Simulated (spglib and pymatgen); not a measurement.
Gd3(MnC3)2: a form to analyse

An unreduced description of a crystal follows.

```
Gd3(MnC3)2
1.0
   -1.82543    -9.36318    -0.81508
   -6.35546     4.58543     2.19775
    5.24425   -11.02137    -7.05493
C Gd Mn
12 6 4
Direct
  0.58862   0.20824   0.55355
  0.08862   0.15952   0.73441
  0.08862   0.56487   0.19330
  0.08862   0.26758   0.99974
  0.58862   0.92485   0.46372
  0.08862   0.29626   0.48731
  0.08862   0.14562   0.63068
  0.58862   0.93963   0.84756
  0.58862   0.35888   0.41018
  0.08862   0.57965   0.57714
  0.58862   0.23692   0.04112
  0.58862   0.34498   0.30645
  0.08862   0.55225   0.38807
  0.58862   0.80517   0.95571
  0.58862   0.74933   0.20279
  0.58862   0.95225   0.65279
  0.08862   0.69933   0.08515
  0.08862   0.75517   0.83807
  0.08862   0.00225   0.43709
  0.33862   0.75225   0.52043
  0.58862   0.50225   0.60376
  0.83862   0.25225   0.02043
```

Question: What is the symmetry of this crystal? Give space group, standard cell and sites.

Answer: Hexagonal, point group 6/m, Pearson symbol hP22; the primitive cell holds 22 atoms. Sites, in one of the equivalent choices of origin:

Space group P6₃/m (No. 176); a = b = 8.139 Å, c = 5.042 Å, α = β = 90.00°, γ = 120.00°

```tsv
atom	site	symmetry	x	y	z
Gd	6h	m..	0.3824	0.3147	0.2500
Mn	2b	-3..	0.0000	0.0000	0.0000
Mn	2c	-6..	0.3333	0.6667	0.2500
C	6h	m..	0.0360	0.2293	0.2500
C	6h	m..	0.1397	0.4229	0.2500
```

Coordinates from mp-28826 of the Materials Project (computed, not measured). Worked out with spglib and pymatgen to 0.01 Å.
